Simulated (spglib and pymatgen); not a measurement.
**In2Te3 in Imm2**

Space group Imm2 (No. 44); a = 4.4742 Å, b = 13.4136 Å, c = 6.4487 Å, α = β = γ = 90.00°

```csv
atom,site,symmetry,x,y,z
In,4d,m..,0.0000,0.1613,0.2401
Te,4d,m..,0.0000,0.3476,0.0234
Te,2a,mm2,0.0000,0.0000,0.9732
```

Problem. List all atoms of the conventional cell.

Solution. 10 atoms, in fractional coordinates:

```tsv
atom	x	y	z
In	0.0000	0.1613	0.2401
In	0.0000	0.8387	0.2401
In	0.5000	0.3387	0.7401
In	0.5000	0.6613	0.7401
Te	0.0000	0.3476	0.0234
Te	0.0000	0.6524	0.0234
Te	0.5000	0.1524	0.5234
Te	0.5000	0.8476	0.5234
Te	0.0000	0.0000	0.9732
Te	0.5000	0.5000	0.4732
```

Structure: Materials Project mp-1223866, relaxed with DFT. Analysis: spglib and pymatgen, 0.01 Å.
